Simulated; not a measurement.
We look at the energy of the reaction as written. Reaction: 4 S (Fddd) + 2 Zn (hcp) → cell A. The sign is products less reactants.

Cell A: a sheet of composition Zn2S4, 6 atoms, square cell of 4.99 Å (24.9 Å²), symmetry P-42₁m within 0.02 Å, 2.7 Å thick under 16 Å of vacuum, in-plane vectors relaxed; planes from bottom to top: S2 | Zn2 | S2; a model cell; spin state with PBE: run without spin, k-point mesh 6×6×1.
```
CELL_PARAMETERS angstrom
      4.99301     0.00000     0.00000
      0.00000     4.99301     0.00000
      0.00000     0.00000    18.38000
ATOMIC_POSITIONS crystal
  Zn 0.00000 0.00000 0.50000
  Zn 0.50000 0.50000 0.50000
  S  0.14923 0.64923 0.57404
  S  0.85077 0.35077 0.57404
  S  0.35077 0.14923 0.42596
  S  0.64923 0.85077 0.42596
```

Reference: S (Fddd), 32 atoms in the cell, k-point mesh 4×4×4 on the run's own vectors. Conventional cell: a = 10.321 Å, b = 12.692 Å, c = 24.375 Å, α = β = γ = 90.00°.

Reference: Zn (hcp, P6₃/mmc), 2 atoms in the cell, k-point mesh 30×30×12 on the run's own vectors. Conventional cell: a = b = 2.6183 Å, c = 4.8027 Å, α = β = 90.00°, γ = 120.00°.

All numbers come from an electronic-structure code, plane waves with PAW, the program's default PAW set, cutoff 500 eV. The structures are at rest with PBE+D3(BJ); other levels are single points on them. Neutral cells; Fermi-Dirac smearing of at most 0.10 eV in the solids, energies taken to zero width. The lattices are those relaxed with PBE+D3(BJ), so at other levels the solids can be strained, which adds to the spread. Larger cells are relaxed from a start prepared with the learned potential CHGNet, on a coarser mesh till forces fall under 0.03 eV/Å, which some starts already meet. A dispersion term (D3(BJ), or D4 for r2SCAN) was computed beside these levels and is taken off wherever the name lacks it. No zero-point or thermal terms. Cells are local rest points, mostly with their start's symmetry. Cell A has symmetry P-42₁m within 0.02 Å and got no random move, so less symmetric positions, which may lie lower, weren't tried.

Problem. What is the computed value (r2SCAN)?

Solution. -2.85 eV, for 4 S (Fddd) + 2 Zn (hcp) → cell A.

Problem. List the value at the remaining levels and say how far they part.

Solution. 
```
Level      value (eV)  less r2SCAN
---------  ----------  -----------
r2SCAN+D4       -2.58         0.27
```

The levels shown span 0.27 eV, from r2SCAN (-2.85) to r2SCAN+D4 (-2.58).
